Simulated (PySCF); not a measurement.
Gas-phase reaction: 2 ZrCl4.H2O = 2 ZrCl3OH + 2 H + Cl2

Energies from PySCF (xtb for GFN2), thermal terms from the rigid-rotor harmonic-oscillator model, ideal gas at 1 bar. † marks an energy on the PBE0/def2-TZVP geometry and frequencies; other levels use their own. MP2 freezes the core. Open shells (unrestricted): H (multiplicity 2); the rest are closed-shell singlets. GFN2 has no spin-polarisation term. B3LYP is the form with VWN-RPA correlation. Zr: scalar-relativistic def2 core potential, no spin-orbit coupling. Adducts (ZrCl4.H2O) have no counterpoise correction, and HF, PBE, BLYP, B3LYP and PBE0 lack dispersion. ZrCl4.H2O, ZrCl3OH: computed as isolated molecules; such fragments, hydroxides, amides, oligomers or adducts are transient or little studied in the gas. MP2 isn't extrapolated to the basis-set limit; its ΔH°(298 K) is 771.2 kJ in def2-SVP and 771.2 kJ in def2-TZVPP. The harmonic model lacks anharmonicity and excited electronic states, which grow with temperature; levels with a mode under 35 cm⁻¹ are left out. Soft modes under 120 cm⁻¹ make the harmonic entropy rough for ZrCl4.H2O, ZrCl3OH.

```tsv
level	ΔE electronic, kJ	ΔH°(298 K), kJ	ΔS°(298 K), J/K	ΔG°(1800 K), kJ
B3LYP/def2-TZVP†	775	716	334	105
GFN2-xTB	1027	978	326	387
M06-2X/def2-TZVP†	829	770	334	159
MP2/def2-SVP†	830	771	334	161
PBE/def2-TZVP†	761	701	334	91
PBE0/def2-QZVP†	789	730	334	119
r2SCAN/def2-TZVP†	812	753	334	142
ωB97M-V/def2-TZVP†	816	757	334	146
ωB97X-V/def2-TZVP†	804	745	334	135
```
ΔH° is lowest at PBE/def2-TZVP† and highest at GFN2-xTB. No reference value is set beside these.
